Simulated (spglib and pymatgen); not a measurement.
TaTiSe4 in P2/m

Space group P2/m (No. 10); a = 6.140 Å, b = 3.538 Å, c = 6.387 Å, α = γ = 90.00°, β = 90.11°

| atom | site | symmetry | x | y | z |
|---|---|---|---|---|---|
| Ti | 1e | 2/m | 0.5000 | 0.5000 | 0.0000 |
| Ta | 1a | 2/m | 0.0000 | 0.0000 | 0.0000 |
| Se | 2m | m | 0.6650 | 0.0000 | 0.2438 |
| Se | 2n | m | 0.1692 | 0.5000 | 0.2485 |

**Question.** Describe the stacking of atomic layers parallel to (011) and the surface mesh of an ideal cut.

**Answer.** Surface mesh 6.140 Å × 7.302 Å, angle 90.1°, area 44.83 Å². The stacking repeats (up to a lateral shift) every 3.095 Å. Layers (atoms within 0.1 Å grouped), per mesh:

| layer | height (Å) | atoms | gap to next (Å) |
|---|---|---|---|
| 1 | 0.01 | Se2 | 0.77 |
| 2 | 0.78 | Ta | 0.77 |
| 3 | 1.54 | Se2 | 0.78 |
| 4 | 2.33 | Ti | 0.78 |

Coordinates from mp-1217829 of the Materials Project (computed, not measured). (spglib and pymatgen; tolerance 0.01 Å.)
